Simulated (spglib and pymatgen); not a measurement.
## LaSiAs3 in Pbca

Space group Pbca (No. 61); a = 5.9185 Å, b = 26.6015 Å, c = 6.0502 Å, α = β = γ = 90.00°

| atom | site | symmetry | x | y | z |
|---|---|---|---|---|---|
| La | 8c | 1 | 0.4980 | 0.0915 | 0.4995 |
| Si | 8c | 1 | 0.0820 | 0.2926 | 0.0871 |
| As | 8c | 1 | 0.2503 | 0.0001 | 0.2496 |
| As | 8c | 1 | 0.4778 | 0.2881 | 0.0405 |
| As | 8c | 1 | 0.4958 | 0.1255 | 0.0039 |

Q: How many optical modes are there at Γ, of which symmetry, and which show in IR and Raman spectra?

A: Point group mmm, 40 atoms in the primitive cell, 120 modes. Γ = 15Ag + 15B1g + 15B2g + 15B3g + 15Au + 15B1u + 15B2u + 15B3u. Acoustic: B1u + B2u + B3u. IR active: 14B1u + 14B2u + 14B3u. Raman active: 15Ag + 15B1g + 15B2g + 15B3g. Silent: 15Au. (Labels as in phonopy's character tables, standard setting.)

Coordinates from mp-648984 of the Materials Project (computed, not measured). By spglib and pymatgen, symprec 0.01 Å.
